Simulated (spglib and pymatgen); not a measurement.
```yaml
crystal:
  lattice:
    - [4.70621, -2.88918, 0.00000]
    - [4.70621, 2.88918, 0.00000]
    - [-0.18947, 0.00000, 4.74761]
  atoms:
    - { symbol: Cr, position: [0.23660, 0.23660, 0.50720] }
    - { symbol: Cr, position: [0.76340, 0.76340, 0.49280] }
    - { symbol: Re, position: [0.72180, 0.27820, 0.00000] }
    - { symbol: Re, position: [0.27820, 0.72180, 0.00000] }
    - { symbol: O, position: [0.90860, 0.90860, 0.18340] }
    - { symbol: O, position: [0.09140, 0.09140, 0.81660] }
    - { symbol: O, position: [0.61630, 0.61630, 0.78660] }
    - { symbol: O, position: [0.38370, 0.38370, 0.21340] }
    - { symbol: O, position: [0.11620, 0.59320, 0.70240] }
    - { symbol: O, position: [0.88380, 0.40680, 0.29760] }
    - { symbol: O, position: [0.40680, 0.88380, 0.29760] }
    - { symbol: O, position: [0.59320, 0.11620, 0.70240] }
```

Task: Convert this structure to an XYZ file.

Result: 
```xyz
12
Lattice="4.7062 -2.8892 0.0000 4.7062 2.8892 0.0000 -0.1895 0.0000 4.7476" Properties=species:S:1:pos:R:3 pbc="T T T"
Cr     2.1309     0.0000     2.4080
Cr     7.0921     0.0000     2.3396
Re     4.7062    -1.2816     0.0000
Re     4.7062     1.2816     0.0000
O      8.5174     0.0000     0.8707
O      0.7056     0.0000     3.8769
O      5.6518     0.0000     3.7345
O      3.5711     0.0000     1.0131
O      3.2055     1.3781     3.3347
O      6.0174    -1.3781     1.4129
O      6.0174     1.3781     1.4129
O      3.2055    -1.3781     3.3347
```

Coordinates from mp-31628 of the Materials Project (computed, not measured). Worked out with spglib and pymatgen to 0.01 Å.
